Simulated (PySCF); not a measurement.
Gas-phase reaction: BH3 + 2 Cl + 2 BCl2 ⇌ 3 BHCl2

Energies from PySCF, thermal terms from the rigid-rotor harmonic-oscillator model, ideal gas at 1 bar. † marks an energy on the PBE0/def2-TZVP geometry and frequencies; other levels use their own. CCSD(T) freezes the core. 6-31G* has spherical d functions here. Open shells (unrestricted): Cl (multiplicity 2), BCl2 (multiplicity 2); the rest are closed-shell singlets. Spin-orbit splitting is ignored; it lowers the true energy and changes the entropy of Cl. CCSD(T) isn't extrapolated to the basis-set limit.

| level | ΔH°(298 K), kJ |
|---|---|
| CCSD(T)/def2-SVP† | -1000 |
| HF/6-31G* | (withheld) |
| HF/def2-TZVP† | (withheld) |
| PBE/def2-TZVP† | -1036 |
| PBE0/def2-TZVP | -1024 |
| r2SCAN/def2-TZVP† | -1013 |
| ωB97M-V/def2-TZVP† | (withheld) |

What belongs in the gaps?


- HF/6-31G*, ΔH°(298 K), kJ: -773
- HF/def2-TZVP†, ΔH°(298 K), kJ: -776
- ωB97M-V/def2-TZVP†, ΔH°(298 K), kJ: -1059
